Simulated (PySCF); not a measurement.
C4H7BO, SMILES CC1=CB(O)C1.

Coordinates come from a PBE0-D3(BJ)/def2-SVP optimisation. This is a generated structure with no PubChem entry under its InChIKey; it may be hypothetical. The values are those of a single conformer.

Computed with TDDFT-ωB97X/def2-SVPD run with PySCF 2.14.0.

Vertical excitations. The molecule is in vacuum. State labels are in the subgroup Cs.

```csv
state,symmetry,energy (eV),λ (nm),f,main pairs
S1,A",6.24,199,0.000,HOMO−1→LUMO 96 %
S2,A',6.25,198,0.218,HOMO→LUMO 96 %
S3,A",6.80,182,0.002,HOMO−2→LUMO 96 %
S4,A",7.26,171,0.005,HOMO→LUMO+1 81 %
S5,A",7.64,162,0.000,HOMO−3→LUMO 93 %
S6,A',8.03,154,0.010,HOMO−1→LUMO+1 88 %
S7,A",8.15,152,0.000,HOMO→LUMO+2 78 %
S8,A",8.49,146,0.002,"HOMO−1→LUMO+5 73 %, HOMO−1→LUMO+8 14 %"
S9,A',8.50,146,0.232,HOMO→LUMO+5 88 %
S10,A',8.74,142,0.058,"HOMO−2→LUMO+1 54 %, HOMO−1→LUMO+2 19 %, HOMO−1→LUMO+3 10 %"
T1,A',4.15,299,0,HOMO→LUMO 92 %
T2,A",5.87,211,0,HOMO−1→LUMO 86 %
T3,A",6.29,197,0,HOMO−2→LUMO 87 %
T4,A",7.28,170,0,HOMO→LUMO+1 83 %
```
Triplets are in the Tamm–Dancoff approximation, which puts them higher than full response would, so one can lie above its singlet here.
